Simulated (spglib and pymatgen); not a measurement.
Simulated powder pattern, Co Kα, λ = 1.79026 Å (kinematic, ideal powder, no thermal factors, no anomalous dispersion; the 14 strongest lines at most, above 1 %, up to 2θ = 90°):

```json
[
 {"2θ (°)": "24.34", "I/Imax (%)": "26"},
 {"2θ (°)": "24.76", "I/Imax (%)": "47"},
 {"2θ (°)": "26.70", "I/Imax (%)": "44"},
 {"2θ (°)": "28.19", "I/Imax (%)": "31"},
 {"2θ (°)": "47.85", "I/Imax (%)": "19"},
 {"2θ (°)": "48.08", "I/Imax (%)": "42"},
 {"2θ (°)": "51.42", "I/Imax (%)": "87"},
 {"2θ (°)": "51.84", "I/Imax (%)": "56"},
 {"2θ (°)": "52.09", "I/Imax (%)": "40"},
 {"2θ (°)": "52.73", "I/Imax (%)": "100"},
 {"2θ (°)": "55.02", "I/Imax (%)": "42"},
 {"2θ (°)": "57.46", "I/Imax (%)": "21"},
 {"2θ (°)": "58.29", "I/Imax (%)": "45"},
 {"2θ (°)": "66.91", "I/Imax (%)": "22"}
]
```

### Question
Pick the candidate that matches the pattern.
A. GdMg3Ni8, R3m, hexagonal axes (No. 160), a = b = 4.8869 Å, c = 23.8619 Å, α = β = 90.00°, γ = 120.00°
B. Zr4CoNi, I422 (No. 97), a = b = 6.3766 Å, c = 5.3743 Å, α = β = γ = 90.00°
C. MgCoNi, Amm2 (No. 38), a = 7.7522 Å, b = 4.7939 Å, c = 8.4927 Å, α = β = γ = 90.00°
D. Tb17Mg11Ni8, Pmmm (No. 47), a = 3.5962 Å, b = 10.9089 Å, c = 21.8532 Å, α = β = γ = 90.00°

### Answer
C, MgCoNi, Amm2 (No. 38), a = 7.7522 Å, b = 4.7939 Å, c = 8.4927 Å, α = β = γ = 90.00°

Other candidates: Zr4CoNi, DFT-relaxed, Materials Project mp-1215379; Tb17Mg11Ni8, DFT-relaxed, Materials Project mp-1217746; GdMg3Ni8, DFT-relaxed, Materials Project mp-1224816.

Coordinates from mp-1222071 of the Materials Project (computed, not measured). By spglib and pymatgen, symprec 0.01 Å.
